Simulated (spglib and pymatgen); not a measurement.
```cif
data_Cu2Ho2Sn2
_chemical_formula_sum 'Ho2 Cu2 Sn2'
_space_group_name_H-M_alt 'P63mc'
_space_group_IT_number 186
_space_group_name_Hall 'P 6c -2c'
_cell_length_a 4.49183
_cell_length_b 4.49183
_cell_length_c 7.24858
_cell_angle_alpha 90.000
_cell_angle_beta 90.000
_cell_angle_gamma 120.000
loop_
_atom_site_label
_atom_site_type_symbol
_atom_site_symmetry_multiplicity
_atom_site_Wyckoff_symbol
_atom_site_fract_x
_atom_site_fract_y
_atom_site_fract_z
_atom_site_occupancy
Ho1 Ho 2 a 0.00000 0.00000 0.49247 1
Cu1 Cu 2 b 0.66667 0.33333 0.31854 1
Sn1 Sn 2 b 0.33333 0.66667 0.22299 1
```

**Question.** Which lines does a powder of this crystal give with neutron radiation (λ = 1.5401 Å)?

**Answer.** Simulated powder pattern, neutron, λ = 1.5401 Å (kinematic, ideal powder, no thermal factors, coherent scattering alone; the 30 strongest lines at most, above 1 %, up to 2θ = 90°):

| 2θ (°) | d (Å) | I/Imax (%) | hkl |
|---|---|---|---|
| 24.53 | 3.624 | 4.9 | (0002) |
| 25.97 | 3.428 | 13 | (1 0 -1 1) |
| 33.76 | 2.652 | 100 | (1 0 -1 2) |
| 40.10 | 2.246 | 97 | (1 1 -2 0) |
| 44.07 | 2.052 | 31 | (1 0 -1 3) |
| 47.58 | 1.909 | 8.7 | (1 1 -2 2) |
| 48.40 | 1.879 | 4.1 | (2 0 -2 1) |
| 50.29 | 1.812 | 6.3 | (0004) |
| 53.40 | 1.714 | 45 | (2 0 -2 2) |
| 55.91 | 1.643 | 11 | (1 0 -1 4) |
| 61.09 | 1.515 | 18 | (2 0 -2 3) |
| 64.61 | 1.441 | 5.3 | (2 1 -3 1) |
| 66.19 | 1.410 | 25 | (1 1 -2 4) |
| 68.83 | 1.362 | 61 | (2 1 -3 2) |
| 69.06 | 1.358 | 24 | (1 0 -1 5) |
| 71.01 | 1.326 | 7.7 | (2 0 -2 4) |
| 72.86 | 1.297 | 38 | (3 0 -3 0) |
| 75.63 | 1.256 | 27 | (2 1 -3 3) |
| 78.21 | 1.221 | 4.2 | (3 0 -3 2) |
| 79.20 | 1.208 | 2.9 | (0006) |
| 82.98 | 1.162 | 20 | (2 0 -2 5) |
| 83.74 | 1.154 | 6.0 | (1 0 -1 6) |
| 84.82 | 1.142 | 13 | (2 1 -3 4) |
| 86.59 | 1.123 | 31 | (2 2 -4 0) |

Coordinates from mp-1024954 of the Materials Project (computed, not measured). Analysis: spglib and pymatgen, 0.01 Å.
